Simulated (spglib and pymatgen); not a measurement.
# Ca2Cu6P5 structure problem

A powder of Ca$_{2}$Cu$_{6}$P$_{5}$ is tetragonal.

Simulated powder pattern, Cu Kα, λ = 1.54184 Å (kinematic, ideal powder, no thermal factors, no anomalous dispersion; the 18 strongest lines at most, above 1 %, up to 2θ = 90°):

| 2θ (°) | I/Imax (%) |
|---|---|
| 7.24 | 21 |
| 14.52 | 31 |
| 21.85 | 26 |
| 31.70 | 21 |
| 32.56 | 14 |
| 34.14 | 29 |
| 35.03 | 79 |
| 36.82 | 27 |
| 38.83 | 86 |
| 43.69 | 12 |
| 45.44 | 100 |
| 49.36 | 82 |
| 59.86 | 23 |
| 66.22 | 30 |
| 70.12 | 12 |
| 77.17 | 13 |
| 79.50 | 18 |
| 86.87 | 30 |

Task: Index the lines and give the lattice centring and cell parameters.

Result: Centring I, a = b = 3.992 Å, c = 24.409 Å, α = β = γ = 90.00°. Lines: 7.24° (002), 14.52° (004), 21.85° (006), 31.70° (110), 32.56° (112), 34.14° (107), 35.03° (114), 36.82° (0 0 10), 38.83° (116), 43.69° (118), 45.44° (200), 49.36° (1 1 10), 59.86° (2 0 10), 66.22° (220), 70.12° (1 1 16), 77.17° (314), 79.50° (316), 86.87° (3 1 10). The structure behind the pattern has space group I4/mmm (No. 139); the lines alone need not fix it.

Structure: Materials Project mp-28660, relaxed with DFT. Analysis: spglib and pymatgen, 0.01 Å.
